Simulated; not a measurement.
Output of an unnamed-code run (abridged):

```
WARN basis.ecutwfc = 420 eV, the default
WARN dft: RAYON_NUM_THREADS=1 ignored (pool sized by the plan → 1); use --threads N
basis.fft_grid_basis auto: the FFT boxes are laid along the combinations [[1, 0, 1], [0, 1, 1], [0, 0, 1]] of the cell's own vectors, 6.654, 6.654 and 9.595 Å …
Pseudopotentials: kind: paw
Pseudopotential: Ba, paw, valence charge 10
Pseudopotential: I, paw, valence charge 17
Crystal: 6 atoms, lattice volume = 370.255 Å³
Basis set: ecut = 420 eV, 7219 PW (Γ), FFT grids on a1+a3, a2+a3, a3, exchange–correlation on 90×90×144 points (8 copies of the dense FFT grid, shifted against one another)
Bands: 53, of which v1, the nominal top of the filled ones, is band 44 counted from 1 (43 counted from 0)
Symmetry: 16 space group operations
Space group: I41/amd (ITA 141), of the structure as read, at distance tolerance 7.2e-5 Å
k-points: 18 of 125
Initial density: superposition of atomic densities (neutral atoms: chi_scale 0, normalization atom), corrected by the library's trained network
Initial wavefunctions: pseudopotential atomic-orbital guess
Eigensolver: davidson
Functional: x = pbe(κ = 0.804, μ = 0.2195149727645171), c = pbe(β = 0.06672455060314922)
SCF iter   1: F=—  HF=-41961.412838 eV  |F-HF|=—  |Δ(HF+E_count)|=         —  Δρ=7.11e-4  dr2=2.65e-3  ethr=1.77e-3  ⟨swp⟩=14.1  Hψ=5025  notcnv=0
all-band conjugate gradients solve this SCF's bands
preconditioner: auto → Resta (q_TF=auto, 2.147 Å⁻¹)
SCF iter   2: F=—  HF=-41961.413968 eV  |F-HF|=—  |Δ(HF+E_count)|=   1.13e-3  Δρ=4.14e-4  dr2=9.00e-4  ethr=3.01e-6  ⟨swp⟩=3.1  Hψ=2075  notcnv=0  defer=5
SCF iter   3: F=—  HF=-41961.414214 eV  |F-HF|=—  |Δ(HF+E_count)|=   2.46e-4  Δρ=9.49e-5  dr2=5.98e-5  ethr=1.02e-6  ⟨swp⟩=2.0  Hψ=1182  notcnv=0  defer=5
SCF iter   4: F=—  HF=-41961.414158 eV  |F-HF|=—  |Δ(HF+E_count)|=   5.54e-5  Δρ=3.42e-5  dr2=7.25e-6  ethr=6.80e-8  ⟨swp⟩=2.5  Hψ=1500  notcnv=0  defer=5
SCF iter   5: F=—  HF=-41961.414164 eV  |F-HF|=—  |Δ(HF+E_count)|=   5.98e-6  Δρ=9.91e-6  dr2=5.02e-7  ethr=8.24e-9  ⟨swp⟩=2.4  Hψ=1526  notcnv=0  defer=5
SCF iter   6: F=-41961.414165 eV  HF=-41961.414165 eV  |F-HF|=3.66e-8  |Δ(HF+E_count)|=   3.79e-7  Δρ=2.75e-6  dr2=4.78e-8  ethr=1.14e-10  ⟨swp⟩=14.1  Hψ=5182  notcnv=0
SCF 1 converged in 6 iterations: F = -41961.414165 eV  dr2 = 4.78e-8
SCF converged after 6 iterations
Free energy (F): -41961.414165 eV
Harris-Foulkes:  -41961.414165 eV  (|F-HF|=3.66e-8)
Internal energy: -41961.414165 eV  (E = F + TS)
E sigma→0 (E₀):  -41961.414165 eV
Fermi energy:    3.593113 eV
--- Per-component energies (eV) ---
  E_band       = -1927.262439
  E_kinetic    = 1091.340605
  E_local      = -11315.199091  (includes V_loc(G=0)·N_el)
  E_nonlocal   = -246.839456
  E_hartree    = 5536.347634
  E_xc         = -848.557508
  E_vxc        = -785.580993  (∫ρ·V_xc dr)
  E_paw        = -29719.952294  (= ΣΔE_a)
  E_vpaw       = -1743.690990  (= ΣTr[D̂ρ^β])
  E_aug_tail   = -0.000041  (compensation charges beyond the density's cutoff)
  E_ewald      = -6458.554014
  E_smearing   = -0.000000  (= −TS)
  E_closure    = 0.000000  (closes the sum)
  Σ components = -41961.414165   (vs F -41961.414165, Δ=0.00e0)
--- Forces (eV/Å), atoms counted from 1 ---
  atom   1  Ba    -0.00000000     0.00000000     0.00000000
  atom   2  Ba     0.00000000    -0.00000000     0.00000000
  atom   3  I     -0.00000000    -0.00000000     0.00689637
  atom   4  I      0.00000000     0.00000000     0.00689637
  atom   5  I      0.00000000    -0.00000000    -0.00689637
  atom   6  I      0.00000000     0.00000000    -0.00689637
  max |Σ_I F_I| component: 1.73e-18 eV/Å
--- Stress (GPa, compression-positive) ---
        0.693898       0.000000       0.000000
        0.000000       0.693898      -0.000000
       -0.000000       0.000000       0.172514
  P = ⅓ Tr σ = 0.5201 GPa (5.201 kbar)
  The stress holds the Pulay correction. Without it, at fixed plane waves, as pw.x and ABINIT print it: P = 0.5131 GPa
--- Band table (eV; the first three rows and the last of 18) ---
  k-point 0: bands = ["-41.4140", "-41.4139", "-41.4139", "-41.4139", "-41.4079", "-41.4079", "-41.4076", "-41.4076", "-41.3815", "-41.3815", "-41.3814", "-41.3814", "-41.3651", "-41.3651", "-41.3650", "-41.3650", "-41.3616", "-41.3615", "-41.3614", [...]
  k-point 1: bands = ["-41.4140", "-41.4139", "-41.4139", "-41.4139", "-41.4079", "-41.4079", "-41.4077", "-41.4076", "-41.3815", "-41.3814", "-41.3814", "-41.3814", "-41.3651", "-41.3651", "-41.3650", "-41.3650", "-41.3615", "-41.3615", "-41.3615", [...]
  k-point 2: bands = ["-41.4139", "-41.4139", "-41.4139", "-41.4139", "-41.4078", "-41.4078", "-41.4077", "-41.4077", "-41.3815", "-41.3814", "-41.3814", "-41.3814", "-41.3651", "-41.3651", "-41.3651", "-41.3651", "-41.3615", "-41.3615", "-41.3615", [...]
  k-point 17: bands = ["-41.4140", "-41.4140", "-41.4139", "-41.4139", "-41.4079", "-41.4079", "-41.4077", "-41.4076", "-41.3815", "-41.3815", "-41.3814", "-41.3814", "-41.3651", "-41.3651", "-41.3651", "-41.3651", "-41.3615", "-41.3615", [...]
```

The structure:

```
CELL_PARAMETERS angstrom
     -3.32696     3.32696     8.36267
      3.32696    -3.32696     8.36267
      3.32696     3.32696    -8.36267
ATOMIC_POSITIONS crystal
  Ba 0.50000 0.50000 0.00000
  Ba 0.25000 0.75000 0.50000
  I  0.29190 0.29190 0.00000
  I  0.04190 0.54190 0.50000
  I  0.45810 0.95810 0.50000
  I  0.70810 0.70810 0.00000
```

Task: Write an input that gives this output.

Result: Other spellings and defaults could give the same log, and not every line can be read from it. The input that was run (DFT, PBE, plane waves, default PAW files):

Input for the unnamed code:
```yaml
crystal:
  lattice:
    - [-3.32696300, 3.32696300, 8.36267500]
    - [3.32696300, -3.32696300, 8.36267500]
    - [3.32696300, 3.32696300, -8.36267500]
  atoms:
    - { symbol: Ba, position: [0.50000000, 0.50000000, 0.00000000] }
    - { symbol: Ba, position: [0.25000000, 0.75000000, 0.50000000] }
    - { symbol: I, position: [0.29190000, 0.29190000, 0.00000000] }
    - { symbol: I, position: [0.04190000, 0.54190000, 0.50000000] }
    - { symbol: I, position: [0.45810000, 0.95810000, 0.50000000] }
    - { symbol: I, position: [0.70810000, 0.70810000, 0.00000000] }
kpoints:
  mp_grid:
    grid: [5, 5, 5]
hamiltonian:
  xc: pbe
  pseudopotentials:
    kind: paw
scf:
  occupations:
    method: gaussian
    width: 0.2
output:
  forces: true
  eigenvalues: true
  stress: true
```

The starting cell was generated: these elements placed on a structure prototype, without a prior relaxation; it need not be a known phase or ordering of this composition. Spin-orbit coupling is off. The unnamed code's pressure includes its estimate of the finite-basis (Pulay) stress.

The unnamed code is a program for electronic structure.
